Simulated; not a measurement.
# Changed inputs in constrained RPA: ZrBr2 (1T sheet), part 2 of 2

What does U in ZrBr2 (1T sheet) depend on besides the window?

Constrained RPA on PBE, plane waves, PAW.

So far. Step 4 (Changed: 3×3×1 mesh): On the Zr t2g shell, screening brings the on-site interaction from 9.8 eV down to U = 3.70 eV. Step 6 (Changed: accuracy high): On the Zr t2g shell, screening brings the on-site interaction from 8.1 eV down to U = 3.07 eV.

### Step 7. Changed: spin-orbit coupling, which the program doesn't serve

This step: constrained RPA on PBE with spin-orbit coupling, plane waves, PAW.

input.yaml reads:

```yaml
crystal:
  lattice:
    - [0.0, 2.47209695, 2.47209695]
    - [2.47209695, -2.47209695, 0.0]
    - [17.46662, 17.46662, -17.46662]
  atoms:
    - { symbol: Zr, position: [0.0, 0.0, 0.3177617107] }
    - { symbol: Br, position: [0.3333333333, 0.6666666667, 0.3809344442] }
    - { symbol: Br, position: [0.6666666667, 0.3333333333, 0.2545889772] }
  periodic: [true, true, false]
kpoints:
  mp_grid: { grid: [12, 12, 1] }
hamiltonian:
  xc: pbe
scf:
  occupations: { method: gaussian, width: 0.08 }
  n_extra_bands: 19
  max_iter: 150
  lower_state_search: "off"
magnetization:
  noncollinear: true
  spin_orbit: true
output:
  crpa:
    kmesh: [6, 6, 1]
    target_bands: [v1, c2]
    projections: [{ species: Zr, l: d, shell: 4, orbitals: [dxz, dyz, dxy] }]
```

On the command line:

```sh
$ dft run input.yaml --threads 4 --pin off --max-ram 14745MiB --backend cpu --events-out ev --progress --plain --runs-dir out
```

Numbers of over 12 decimals in the logs are rounded to 6 here.

Log:

```text
Error: output.crpa with magnetization.noncollinear: true — the cRPA pipeline runs scalar-band solve channels only (unpolarised or collinear) — spinor oscillator elements are not implemented; use a collinear or unpolarised deck, or drop the output.crpa: request
crystal.periodic: the vector that does not repeat, 0.000° off the slab's normal and 30.253 Å along it as the deck builds it, stands along the normal, 31.445 Å long
```

Run time: 0.03 s. Hardware: 4 threads of Arm Neoverse V1, shared host; peak memory 0.034 GiB.

The run ended with an error.

The program's message: “Error: output.crpa with magnetization.noncollinear: true — the cRPA pipeline runs scalar-band solve channels only (unpolarised or collinear) — spinor oscillator elements are not implemented; use a col …”

The fault put into this input: spin-orbit coupling, which the program doesn't serve.

### Step 8. Changed: potentials

This step: constrained RPA on PBE, plane waves, norm-conserving pseudopotentials.

input.yaml, as its differences from that of step 7:

```diff
@@ -14,2 +14,3 @@
   xc: pbe
+  pseudopotentials: { kind: nc }
 scf:
@@ -19,5 +20,2 @@
   lower_state_search: "off"
-magnetization:
-  noncollinear: true
-  spin_orbit: true
 output:
```

Log:

```text
[...]
Crystal: 3 atoms, lattice volume = 332.842 Å³
Basis set: ecut = 897.975746 eV, 20439 PW (Γ)
Bands: 32, of which v1, the nominal top of the filled ones, is band 13 counted from 1 (12 counted from 0)
Symmetry: 12 space group operations
[...]
k-points: 19 of 144
[...]
the weakly bound empty levels are not read free of the cell's end (no_gap_told)
[...]
χ-basis size per q: N_G = 1173..1218
[...]
Site 0, 4D, 3 of 5 d orbitals (Wannier functions 1, 2, 3; wannier90's mr 2, 3, 5):
      screened: U = 3.0708 eV, U' = 2.6471 eV, J = 0.1871 eV
      screened, to within: U = 8.4e-3 eV, U' = 8.4e-3 eV, J = 3.8e-4 eV
      bare: V = 8.0807 eV, V' = 7.4644 eV, J = 0.2699 eV
[...]
[key lines of the parts left out:]
SCF converged after 7 iterations
Free energy (F): -2446.594435 eV
Fermi energy:    -3.963256 eV
```

Wall time 4.3 min (4 threads); peak memory 5 GiB.

This step gave:

| Item | Value |
| --- | --- |
| U | 3.071 eV |
| U prime (inter-orbital) | 2.647 eV |
| J | 0.1871 eV |
| bare V | 8.081 eV |
| bare J | 0.2699 eV |
| stated bound on U | 0.008306 eV |
| U over bare V | 0.3800 |
| electrons in the window | 2.000 |
| head of the constrained inverse dielectric matrix | 0.7014 |
| least eigenvalue of the projection's overlap | 0.2921 |
| target functions | 3 |
| bands in the sums | 30 |
| width of the target bands | 4.174 eV |
| weight of the projected orbitals in the window | 0.8124 |

On the Zr t2g shell, screening brings the on-site interaction from 8.1 eV down to U = 3.07 eV.

### Step 9. Changed: PBEsol

This step: constrained RPA on PBEsol, plane waves, PAW.

input.yaml, as its differences from that of step 8:

```diff
@@ -13,4 +13,3 @@
 hamiltonian:
-  xc: pbe
-  pseudopotentials: { kind: nc }
+  xc: pbesol
 scf:
```

Log:

```text
[...]
Crystal: 3 atoms, lattice volume = 332.842 Å³
Basis set: ecut = 420 eV, 6483 PW (Γ)
Bands: 32, of which v1, the nominal top of the filled ones, is band 13 counted from 1 (12 counted from 0)
Symmetry: 12 space group operations
[...]
k-points: 19 of 144
[...]
the weakly bound empty levels are not read free of the cell's end (no_gap_told)
[...]
χ-basis size per q: N_G = 1173..1218
[...]
Site 0, 4D, 3 of 5 d orbitals (Wannier functions 1, 2, 3; wannier90's mr 2, 3, 5):
      screened: U = 3.0108 eV, U' = 2.5962 eV, J = 0.1827 eV
      screened, to within: U = 7.9e-3 eV, U' = 7.9e-3 eV, J = 3.8e-4 eV
      bare: V = 7.9709 eV, V' = 7.3655 eV, J = 0.2640 eV
[...]
[key lines of the parts left out:]
SCF converged after 7 iterations
Free energy (F): -9605.373500 eV
Fermi energy:    -4.011273 eV
```

Wall time 92 s (4 threads); peak memory 1.8 GiB.

Numbers from this step:

| Quantity | Value |
| --- | --- |
| U | 3.011 eV |
| U prime (inter-orbital) | 2.596 eV |
| J | 0.1827 eV |
| bare V | 7.971 eV |
| bare J | 0.2640 eV |
| stated bound on U | 0.007850 eV |
| U over bare V | 0.3777 |
| electrons in the window | 2.000 |
| head of the constrained inverse dielectric matrix | 0.6974 |
| least eigenvalue of the projection's overlap | 0.2776 |
| target functions | 3 |
| bands in the sums | 30 |
| width of the target bands | 4.193 eV |
| weight of the projected orbitals in the window | 0.8086 |

On the Zr t2g shell, screening brings the on-site interaction from 8.0 eV down to U = 3.01 eV.

### Step 10. Side by side

Times are wall times on 4 threads of Arm Neoverse V1, shared host, good to a factor of about two.

| run | bare V (eV) | U (eV) | J (eV) | bound on U (eV) | width (eV) | time |
| --- | --- | --- | --- | --- | --- | --- |
| target window | 8.09 | 3.072 | 0.187 | 0.0083 | 4.17 | 96 s |
| 9×9×1 mesh | 8.09 | 3.087 | 0.190 | 0.0080 | 4.17 | 4.1 min |
| 3×3×1 mesh | 9.81 | 3.701 | 0.247 | 0.0109 | 4.17 | 30 s |
| accuracy high | 8.09 | 3.074 | 0.188 | 0.0010 | 4.17 | 2.4 min |
| potentials | 8.08 | 3.071 | 0.187 | 0.0083 | 4.17 | 4.3 min |
| PBEsol | 7.97 | 3.011 | 0.183 | 0.0078 | 4.19 | 92 s |

### Step 11. What came out

* target window: U 3.07 eV, J 0.19 eV
* 9×9×1 mesh: U 3.09 eV, J 0.19 eV
* 3×3×1 mesh: U 3.70 eV, J 0.25 eV
* accuracy high: U 3.07 eV, J 0.19 eV
* potentials: U 3.07 eV, J 0.19 eV
* PBEsol: U 3.01 eV, J 0.18 eV

What this shows: 9×9×1 mesh moves U by +0.02 eV (within the solver's bounds, for the mean over orbitals) at 2.6 times the time. 3×3×1 mesh moves U by +0.63 eV at 0.31 times the time. Accuracy high moves U by +0.002 eV (within the solver's bounds, for the mean over orbitals). Potentials moves U by −0.001 eV (within the solver's bounds, for the mean over orbitals) at 2.7 times the time. PBEsol moves U by −0.06 eV. The printed bound covers the solver alone, not the mesh. The parent state is non-magnetic and the interaction static (zero frequency); U depends on the window and the orbitals, so it belongs to this model alone.

[Paths, hosts, dates, memory and timing lines, banners, echoed tables and standing remarks are left out of the program output.]

[Logs are printed without paths, hosts, clocks, repeated set-up lines and the standing remarks that a program may print on its own settings, such as how far it seeks lower states.]

[Runs of the session that timed out or met a known fault of the program may be left out.]

[Hosts, paths, dates, database ids (printed as entryN), source tags and the programs' standing remarks are cut or masked in the printed files.]
